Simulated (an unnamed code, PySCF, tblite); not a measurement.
Potential energy surface of H₂N (cation, charge +1), singlet (an excited state: the ground state is a triplet): symmetric bend, bond length relaxed. Scanned: H-N-H angle. Other coordinates (N-H bond length) were minimised at B3LYP/def2-TZVP.

- GFN2-xTB, 300 K electronic temperature (tblite)
- NEVPT2/aug-cc-pVDZ = SC NEVPT2 on CASSCF(6,6)/aug-cc-pVDZ, frozen core (unnamed code)
- RHF/def2-SVP (PySCF)

Energies in kcal/mol, each method relative to its own lowest point.

| a / ° | GFN2-xTB | NEVPT2/aug-cc-pVDZ | RHF |
|---|---|---|---|
| 173.20 | 0.0 | 16.4 | 0.0 |
| 162.24 | 0.2 | 16.1 | 3.6 |
| 154.17 | 0.6 | 15.2 | 8.3 |
| 149.89 | 0.8 | 14.3 | 11.5 |
| 140.29 | 1.7 | 11.1 | 20.6 |
| 131.04 | 2.9 | … | 31.8 |
| 123.26 | 4.5 | 3.5 | … |
| 117.62 | 6.0 | 1.6 | 52.5 |
| 108.60 | 9.3 | 0.0 | 69.6 |
| 99.30 | 13.8 | 0.5 | 90.3 |
| 90.18 | 19.7 | 3.5 | 113.7 |
| 83.13 | … | 7.7 | … |
| 75.89 | — | 13.8 | 158.0 |
| 66.86 | — | 24.1 | … |
| 60 | — | 34.0 | 221.3 |

**Question.** Complete the blanks.

**Answer.** 
- 131.04, NEVPT2/aug-cc-pVDZ: 6.8
- 123.26, RHF: 43.1
- 83.13, GFN2-xTB: 25.1
- 83.13, RHF: 134.3
- 66.86, RHF: 191.8

A dash means that the run gave no value there, or that the column was ended at a point which the program doubted or which failed a test of continuity chosen for this set; such a test can also cut sound points.

The scan ran from 180.0 to 60.0; beyond the range shown the relaxed coordinates jump or full CI changes its symmetry label.
